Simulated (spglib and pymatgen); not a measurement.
# Yb$_{2}$B$_{6}$Ru: a form to analyse

Space group Pbam (No. 55); a = 9.0397 Å, b = 11.3336 Å, c = 3.7000 Å, α = 90.00°, β = 90.00°, γ = 90.00°

```
atom  site  symmetry       x       y       z
----  ----  --------  ------  ------  ------
Yb      4g       ..m  0.3278  0.4134  0.0000
Yb      4g       ..m  0.4446  0.1321  0.0000
B       4h       ..m  0.0549  0.0669  0.5000
B       4h       ..m  0.2517  0.0811  0.5000
B       4h       ..m  0.2957  0.2362  0.5000
B       4h       ..m  0.1343  0.3150  0.5000
B       4h       ..m  0.4841  0.2886  0.5000
B       4h       ..m  0.0962  0.4741  0.5000
Ru      4g       ..m  0.1430  0.1801  0.0000
```

Primitive lattice vectors (Å):
```
 9.0397   0.0000   0.0000
 0.0000  11.3336   0.0000
 0.0000   0.0000   3.7000
```

### Question
Give the reciprocal lattice vectors (with 2π) and the volume of the Brillouin zone.

### Answer
rows in 1/Å:
```
0.6951  0.0000  0.0000
0.0000  0.5544  0.0000
0.0000  0.0000  1.6982
```

Zone volume 0.6544 Å⁻³.

### Question
How many irreducible k-points remain of a Γ-centred 5×4×12 mesh, with time reversal?

### Answer
63 of 240.

The structure is the DFT-relaxed one (GGA, GGA+U or r2SCAN) of Materials Project entry mp-1200067. Worked out with spglib and pymatgen to 0.01 Å.
